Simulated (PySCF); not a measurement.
Gas-phase reaction: GeF3 + 3 GeHF3 = GeH3 + 3 GeF4

Energies from PySCF, thermal terms from the rigid-rotor harmonic-oscillator model, ideal gas at 1 bar. † marks an energy on the PBE0/def2-TZVP geometry and frequencies; other levels use their own. MP2 and CCSD(T) freeze the core. 6-31G* has spherical d functions here. Open shells (unrestricted): GeF3 (multiplicity 2), GeH3 (multiplicity 2); the rest are closed-shell singlets. B3LYP is the form with VWN-RPA correlation. Ge: all electrons, no relativistic terms. GeF3, GeHF3, GeH3: computed as isolated molecules; such fragments, hydroxides, amides, oligomers or adducts are transient or little studied in the gas. MP2 isn't extrapolated to the basis-set limit; its ΔH°(298 K) is 21.6 kJ in def2-SVP and 31.2 kJ in def2-TZVPP. CCSD(T) isn't extrapolated to the basis-set limit; its ΔH°(298 K) is 21.2 kJ in def2-SVP and 25.8 kJ in def2-TZVPP. The harmonic model lacks anharmonicity and excited electronic states, which grow with temperature; levels with a mode under 35 cm⁻¹ are left out.

ΔH° and ΔS° at 298 K: B3LYP/6-31G* 55 kJ, -44 J/K; B3LYP/def2-TZVP† 68 kJ, -45 J/K; CCSD(T)/def2-SVP† 21 kJ, -45 J/K; HF/6-31G* 30 kJ, -44 J/K; MP2/def2-SVP† 22 kJ, -45 J/K; PBE/def2-SVP 65 kJ, -43 J/K.

Problem. With the heat capacities included, give log10 K (1 bar) at 600, 1000, 1200, 1400, 2500 K from B3LYP/6-31G*, B3LYP/def2-TZVP†, CCSD(T)/def2-SVP†, HF/6-31G*, MP2/def2-SVP†, PBE/def2-SVP.

Solution. 
```
T (K)  B3LYP/6-31G*  B3LYP/def2-TZVP†  CCSD(T)/def2-SVP†  HF/6-31G*  MP2/def2-SVP†  PBE/def2-SVP
-----  ------------  ----------------  -----------------  ---------  -------------  ------------
600            -7.1              -8.2               -4.1       -4.8           -4.2          -7.9
1000           -5.1              -5.8               -3.3       -3.7           -3.4          -5.6
1200           -4.6              -5.2               -3.1       -3.4           -3.2          -5.0
1400           -4.2              -4.7               -3.0       -3.2           -3.0          -4.6
2500           -3.3              -3.6               -2.6       -2.7           -2.6          -3.5
```
